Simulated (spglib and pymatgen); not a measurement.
Space group I4₁32 (No. 214); a = 12.0698 Å, b = 12.0698 Å, c = 12.0698 Å, α = 90.00°, β = 90.00°, γ = 90.00°

| atom | site | symmetry | x | y | z |
|---|---|---|---|---|---|
| La | 24g | ..2 | 0.1128 | 0.3628 | 0.1250 |
| P | 8a | .32 | 0.1250 | 0.1250 | 0.1250 |
| Br | 24h | ..2 | 0.1176 | 0.1324 | 0.6250 |

Task: Which reflections appear in the electron diffraction pattern down [001]?

Result: one of each Friedel pair, out to 0.47 1/Å (kinematic intensities, thin crystal, no double diffraction; above 0.5 % of the strongest):

```csv
hkl,g (1/Å),d (Å),I (%)
110,0.117,8.535,4.0
1 -1 0,0.117,8.535,4.0
310,0.262,3.817,0.6
3 -1 0,0.262,3.817,0.6
130,0.262,3.817,0.6
1 -3 0,0.262,3.817,0.6
400,0.331,3.017,100
040,0.331,3.017,100
510,0.422,2.367,1.1
5 -1 0,0.422,2.367,1.1
150,0.422,2.367,1.1
1 -5 0,0.422,2.367,1.1
440,0.469,2.134,53
4 -4 0,0.469,2.134,53
```

The structure is the DFT-relaxed one (GGA, GGA+U or r2SCAN) of Materials Project entry mp-1210981. By spglib and pymatgen, symprec 0.01 Å.
